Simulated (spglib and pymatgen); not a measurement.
Space group Fm-3m (No. 225); a = 7.1934 Å, b = 7.1934 Å, c = 7.1934 Å, α = 90.00°, β = 90.00°, γ = 90.00°

```json
[
 {"atom": "Ca", "site": "8c", "symmetry": "-43m", "x": "0.2500", "y": "0.2500", "z": "0.2500"},
 {"atom": "H", "site": "24e", "symmetry": "4m.m", "x": "0.0000", "y": "0.0000", "z": "0.2371"},
 {"atom": "Ru", "site": "4a", "symmetry": "m-3m", "x": "0.0000", "y": "0.0000", "z": "0.0000"}
]
```

**Question.** How many optical modes are there at Γ, of which symmetry, and which show in IR and Raman spectra?

**Answer.** Point group m-3m, 9 atoms in the primitive cell, 27 modes. Γ = A1g + Eg + T1g + 2T2g + 4T1u + T2u. Acoustic: T1u. IR active: 3T1u. Raman active: A1g + Eg + 2T2g. Silent: T1g + T2u. (Labels as in phonopy's character tables, standard setting.)

**Question.** State what symmetry allows for the dielectric, piezoelectric and elastic tensors.

**Answer.** 
```
Item                                                                                   Result
------------------------  -------------------------------------------------------------------
Point group                                                                              m-3m
Centre of inversion                                                                       yes
Chiral (Sohncke) group                                                                     no
Spontaneous polarisation                                                            forbidden
Dielectric tensor                                       1 independent; non-zero ε11, ε22, ε33
Piezoelectric tensor                                                                 all zero
Elastic tensor            3 independent; non-zero C11, C12, C13, C22, C23, C33, C44, C55, C66
```

(Cartesian frame: a along x, b in the xy plane; Voigt indices.)

Coordinates from mp-1079896 of the Materials Project (computed, not measured). Worked out with spglib and pymatgen to 0.01 Å.
